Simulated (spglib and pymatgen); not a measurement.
Simulated powder pattern, Cu Kα1, λ = 1.54056 Å (kinematic, ideal powder, no thermal factors, no anomalous dispersion; the 14 strongest lines at most, above 1 %, up to 2θ = 90°):

```json
[
 {"2θ (°)": "38.64", "I/Imax (%)": "25"},
 {"2θ (°)": "42.83", "I/Imax (%)": "25"},
 {"2θ (°)": "44.40", "I/Imax (%)": "100"},
 {"2θ (°)": "59.04", "I/Imax (%)": "14"},
 {"2θ (°)": "69.92", "I/Imax (%)": "16"},
 {"2θ (°)": "79.57", "I/Imax (%)": "16"},
 {"2θ (°)": "82.86", "I/Imax (%)": "2.4"},
 {"2θ (°)": "85.61", "I/Imax (%)": "17"},
 {"2θ (°)": "86.69", "I/Imax (%)": "13"}
]
```

Q: To which candidate does the pattern belong?
A. CuI, P-3m1 (No. 164), a = b = 4.1286 Å, c = 7.4781 Å, α = β = 90.00°, γ = 120.00°
B. Zn3Cu, P6₃/mmc (No. 194), a = b = 5.3769 Å, c = 4.2190 Å, α = β = 90.00°, γ = 120.00°
C. ZnO, P6₃mc (No. 186), a = b = 3.2373 Å, c = 5.2221 Å, α = β = 90.00°, γ = 120.00°
D. ZnSe, F-43m (No. 216), a = b = c = 5.6649 Å, α = β = γ = 90.00°

A: B, Zn3Cu, P6₃/mmc (No. 194), a = b = 5.3769 Å, c = 4.2190 Å, α = β = 90.00°, γ = 120.00°

Other candidates: ZnSe, DFT-relaxed, Materials Project mp-1190; CuI, DFT-relaxed, Materials Project mp-570081; ZnO, DFT-relaxed, Materials Project mp-2133.

Structure: Materials Project mp-972042, relaxed with DFT. By spglib and pymatgen, symprec 0.01 Å.
